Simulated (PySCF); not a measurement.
Gas-phase reaction: WO2(OH)2 + 2 F2O + WF6 → 2 WF5OH + 2 O2

Method: PySCF energies (xtb for GFN2) plus ideal-gas RRHO corrections (1 bar). † marks an energy on the PBE0/def2-TZVP geometry and frequencies; other levels use their own. MP2 and CCSD(T) freeze the core. Open shells (unrestricted): O2 (multiplicity 3); the rest are closed-shell singlets. GFN2 has no spin-polarisation term. W: scalar-relativistic def2 core potential, no spin-orbit coupling. No R ln 2 is added for the mirror-image form of WO2(OH)2. WF5OH: computed as isolated molecules; such fragments, hydroxides, amides, oligomers or adducts are transient or little studied in the gas. MP2 isn't extrapolated to the basis-set limit; its ΔH°(298 K) is -887.0 kJ in def2-SVP and -797.2 kJ in def2-TZVPP. CCSD(T) isn't extrapolated to the basis-set limit. The harmonic model lacks anharmonicity and excited electronic states, which grow with temperature; levels with a mode under 35 cm⁻¹ are left out. Soft modes under 120 cm⁻¹ make the harmonic entropy rough for WF5OH. Warning, large T1 diagnostic: WF5OH, WF6, WO2(OH)2 (CCSD(T)/def2-SVP†). Warning, point group unlike the PBE0 one: WF5OH, WO2(OH)2 (GFN2-xTB).

```csv
level,"ΔE electronic, kJ","ΔH°(298 K), kJ","ΔS°(298 K), J/K","ΔG°(2000 K), kJ"
BLYP/def2-TZVP†,-782,-781,21,-849
CCSD(T)/def2-SVP†,-890,-889,21,-957
GFN2-xTB,-874,-870,-19,-854
HF/def2-TZVP†,-1121,-1119,21,-1188
MP2/def2-SVP†,-888,-887,21,-955
PBE0/def2-QZVP†,-858,-857,21,-925
PBE0/def2-SVP†,-923,-921,21,-990
ωB97M-V/def2-TZVP†,-843,-841,21,-910
ωB97X-V/def2-TZVP†,-862,-861,21,-929
```
ΔH° is lowest at HF/def2-TZVP† and highest at BLYP/def2-TZVP†. No reference value is set beside these.
